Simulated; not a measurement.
We look at the energy of one form of Mo over another. The value is E(A) − E(B), in meV per atom.

A: Mo (P6/mmm), 3 atoms in the cell; this is a structure built by hand that this text hasn't matched to a measured one; spin state with PBE: run without spin, k-point mesh 22×18×18 on the run's own vectors.
```
CELL_PARAMETERS angstrom
      0.00000     0.00000     2.56132
      4.67060     0.00000     0.00000
     -2.33530     4.04486     0.00000
ATOMIC_POSITIONS crystal
  Mo 0.00000 0.00000 0.00000
  Mo 0.50000 0.66667 0.33333
  Mo 0.50000 0.33333 0.66667
```

B: Mo (bcc, Im-3m), 1 atom in the cell; spin state with PBE: run without spin, k-point mesh 26×26×26 on the run's own vectors.
```
Mo
1.0
   -1.58054     1.58054     1.58054
    1.58054    -1.58054     1.58054
    1.58054     1.58054    -1.58054
Mo
1
Direct
  0.00000   0.00000   0.00000
```

All numbers come from an electronic-structure code, plane waves with PAW, its PAW set soft_1, cutoff 500 eV. The structures are at rest with PBE; other levels are single points on them. Neutral cells; Fermi-Dirac smearing of at most 0.10 eV in the solids, energies taken to zero width. The lattices are those relaxed with PBE, so at other levels the solids can be strained. A dispersion term (D3(BJ), or D4 for r2SCAN) was computed beside these levels and is taken off wherever the name lacks it. Static lattices, no vibrational contributions. No phonons were computed, so the higher form may be unstable once its symmetry is let go.

Question: Give the value at the level r2SCAN.

Answer: 447 meV/atom for A less B, so Mo (bcc, Im-3m) (B) lies lower.
